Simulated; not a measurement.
DFT, PBE, plane waves, the program's default PAW files: LaS2, long cell, atoms displaced (from the phase in space group 129, mp-1018751) (S20La10), 30 atoms. Basis and mesh were picked for this test and aren't claimed converged.

```json
{
 "cell": "4.05, 4.05, 41.59 Å; 90, 90, 90°",
 "distance_to_the_nearest_atom": "2.81 to 2.94 Å",
 "task": "single point",
 "k mesh": "4×4×1",
 "hamiltonian.xc": "pbe",
 "kind_of_files": "paw",
 "scf.occupations.method": "fermi_dirac",
 "scf.occupations.width": "0.05 eV",
 "scf.initial_density.chi_scale": "0.1",
 "output.forces": "true",
 "binding of workers (--pin)": "off",
 "k-point pools (--kpoint-pools)": "1",
 "memory maximum (--max-ram)": "8GiB",
 "accuracy": "medium (default)",
 "basis.precision": "auto (default)",
 "basis.xc_grid": "2 (default)",
 "scf.eigensolver.kind": "auto (default)",
 "scf.convergence.dr2_threshold": "6.80921e-07 (default)",
 "scf.lower_state_search": "light (default)",
 "k-points after symmetry": "10",
 "bands_at_the_start": "145",
 "electrons": "230",
 "plane waves at Γ": "13387",
 "cutoff (eV)": "420",
 "FFT grid": "30×30×288",
 "symmetry_operations": "1"
}
```

Settings of this run: scf.mixing.algorithm = auto, scf.mixing.preconditioner = none; 4 threads.

| iteration | dr2 (eV) | Hψ |
|---|---|---|
| 1 | 1.94e2 | 5732 |
| 2 | 3.65e5 | 50662 |
| 3 | 1.57e3 | 39617 |
| 4 | 1.41e3 | 17400 |
| 5 | 7.91e2 | 23643 |
| 6 | 9.28e1 | 10748 |
| 7 | 1.38e2 | 9020 |
| 8 | 4.73e1 | 3347 |
| 9 | 1.05e1 | 2771 |
| 10 | 5.44e0 | 1485 |
| 11 | 9.93e1 | 3652 |
| 12 | 8.28e1 | 3412 |
| 13 | 6.11e1 | 4035 |
| 14 | 3.62e0 | 6631 |
| 15 | 1.37e0 | 2582 |
| 16 | 6.84e-1 | 4927 |
| 17 | 3.68e0 | 3387 |
| 18 | 2.12e-1 | 2469 |
| 19 | 8.31e-2 | 2201 |
| 20 | 3.66e-2 | 2409 |
| 21 | 2.00e-2 | 1874 |
| 22 | 1.24e-2 | 1926 |
| 23 | 2.49e-3 | 1553 |
| 24 | 7.26e-4 | 1707 |
| 25 | 2.36e-4 | 1642 |
| 26 | 3.38e-4 | 1858 |
| 27 | 1.11e-5 | 1678 |
| 28 | 2.33e-6 | 2325 |
| 29 | 2.06e-6 | 2744 |
| 30 | 2.01e-6 | 1786 |
| 31 | 7.35e-8 | 14651 |

It converged after 31 SCF iterations (all cycles of the run, searches included).

### Question
Which change of one setting makes this cycle converge in far fewer steps?

### Answer
One answer among several that fit: scf.mixing.preconditioner = auto (default) (13 SCF iterations (all cycles of the run, searches included)), all else kept. The other changes of this size gave: scf.mixing.preconditioner = kerker_dos (17); scf.mixing.preconditioner = ldos (17); scf.mixing.preconditioner = kerker (18); scf.mixing.preconditioner = local_kerker (22); scf.mixing.preconditioner = resta (31); scf.mixing.algorithm = broyden (32). The first change moves the result by: energy under 0.001 meV/atom, forces (largest component) 0.19 meV/Å. Counts are of single runs.

Keys are those of the program.
